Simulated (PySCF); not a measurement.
Gas-phase reaction: 5 GeO + SO₃ = GeS + 4 GeO₂

Energies from PySCF, thermal terms from the rigid-rotor harmonic-oscillator model, ideal gas at 1 bar. † marks an energy on the PBE0/def2-TZVP geometry and frequencies; other levels use their own. MP2 freezes the core. 6-31G* has spherical d functions here. All species are closed-shell singlets. Ge: all electrons, no relativistic terms. GeO₂: computed as isolated molecules; such fragments, hydroxides, amides, oligomers or adducts are transient or little studied in the gas. MP2 isn't extrapolated to the basis-set limit.

| level | ΔH°(298 K), kJ |
|---|---|
| HF/6-31G* | ___ |
| HF/def2-TZVP† | 391 |
| M06-2X/def2-TZVP† | ___ |
| MP2/def2-TZVPP† | 254 |
| PBE0/def2-QZVP† | ___ |
| PBE0/def2-SVP† | 214 |
| PBE0/def2-TZVP | 304 |
| r2SCAN/def2-TZVP† | ___ |
| ωB97M-V/def2-TZVP† | 368 |

Task: Fill in the missing entries.

Result: 
- HF/6-31G*, ΔH°(298 K), kJ: 356
- M06-2X/def2-TZVP†, ΔH°(298 K), kJ: 258
- PBE0/def2-QZVP†, ΔH°(298 K), kJ: 317
- r2SCAN/def2-TZVP†, ΔH°(298 K), kJ: 275
